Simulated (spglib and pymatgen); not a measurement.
Film: LaBr2, P6₃/mmc (No. 194), a = b = 4.1369 Å, c = 15.2666 Å, α = β = 90.00°, γ = 120.00°.

Substrate: TiO2, P4₂/mnm (No. 136), a = b = 4.5998 Å, c = 2.9592 Å, α = β = γ = 90.00°; face (100).

**Question.** Find a small coincidence cell for low-index faces of LaBr2 on TiO2 (100), and its misfit.

**Answer.** Several could match; the one computed here: lattice matching after Zur and McGill, cells up to 250 Å², about 3 % in length and 1 % in angle, strain as put on the film; geometry alone, chemistry at the interface ignored.

```tsv
film face	film meshes	substrate meshes	area (Å²)	side 1 (Å)	side 2 (Å)	angle (°)	strain 1 (%)	strain 2 (%)
(001)	9	10	136.1	10.94	12.70	78.5	-0.1	+2.3
(100)	none	–	–	–	–	–	–	–
(110)	none	–	–	–	–	–	–	–
(101)	none	–	–	–	–	–	–	–
```

TiO2: Coordinates from mp-2657 of the Materials Project (computed, not measured).

Coordinates from mp-28572 of the Materials Project (computed, not measured). Analysis: spglib and pymatgen, 0.01 Å.
